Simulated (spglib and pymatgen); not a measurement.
**K$_{3}$LuCl$_{6}$ in Fm-3m**

Space group Fm-3m (No. 225); a = 10.962 Å, b = 10.962 Å, c = 10.962 Å, α = 90.00°, β = 90.00°, γ = 90.00°

```tsv
atom	site	symmetry	x	y	z
K	8c	-43m	0.2500	0.2500	0.2500
K	4b	m-3m	0.5000	0.5000	0.5000
Lu	4a	m-3m	0.0000	0.0000	0.0000
Cl	24e	4m.m	0.0000	0.0000	0.2331
```

**Question.** Describe the stacking of atomic layers parallel to (110) and the surface mesh of an ideal cut.

**Answer.** Surface mesh 7.751 Å × 10.962 Å, angle 90.0°, area 84.96 Å². The stacking repeats (up to a lateral shift) every 3.876 Å. Layers (atoms within 0.1 Å grouped), per mesh:

| layer | height (Å) | atoms | formal charge | gap to next (Å) |
|---|---|---|---|---|
| 1 | 0.00 | Cl2 K3 Lu | +4 | 1.81 |
| 2 | 1.81 | Cl2 | -2 | 0.26 |
| 3 | 2.07 | Cl2 | -2 | 1.81 |

With formal charges K +1, Lu +3, Cl -1: the layers are charged, but a repeat unit that starts at layer 3 has no dipole, Tasker type II (non-polar for that cut).

Structure: Materials Project mp-1111421, relaxed with DFT. By spglib and pymatgen, symprec 0.01 Å.
